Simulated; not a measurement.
Geometry (Å), basis def2-TZVPD:
```xyz
3

Pb     0.00599    -0.00794     0.79534
Br     1.21098    -1.82921    -0.95920
Br    -1.22501     1.84780    -0.90417
```

Output of a run of the program:

```
Functional definition: PBE-QIDH
integrals: 0.31 GiB planned
1267 factors; integrals over basis functions are off by at most 6.4e-4 eV
mean field: 1.71 GiB planned
mean field evaluation 1: about -145297.1334 eV, gradient 9.5e0 eV
mean field evaluation 2: about -145297.1442 eV, gradient 9.5e0 eV
mean field evaluation 4: about -145297.6788 eV, gradient 1.2e0 eV
mean field evaluation 8: about -145297.6985 eV, gradient 6.5e-2 eV
mean field evaluation 16: about -145297.6986 eV, gradient 4.2e-4 eV
mean field -145297.69856189 eV, -5339.5919358323 hartree, gradient 2.5e-6 eV, S^2 0.756577; 2 other end points of the search recorded, 0 dependent functions left out
37 core orbitals not correlated
reference -145297.69857871 eV, -5339.5919364502 hartree; 10, 9 occupied and 123, 124 virtual orbitals, 1267 factors
second order -12.11179854 eV of doubles, -0.00000000 eV of singles
Total energy: -145301.73584489 eV, -5339.7403032457 hartree
```

### Question
Write an input that produces this run.

### Answer
Several could match; the one computed here: 
Input for the program:
```yaml
crystal:
  periodic: [false, false, false]
  atoms:
    - {symbol: Pb, position_ang: [0.00598624, -0.00793743, 0.79534056]}
    - {symbol: Br, position_ang: [1.21098420, -1.82920560, -0.95920018]}
    - {symbol: Br, position_ang: [-1.22500910, 1.84780187, -0.90416912]}
basis:
  gaussian:
    orbitals: def2-TZVPD
hamiltonian:
  xc: {name: PBE-QIDH}
total_charge: -1
magnetization: {spin_polarized: true, initial_magnetization: 1}
correlation: {electrons: outside_noble_gas}
```
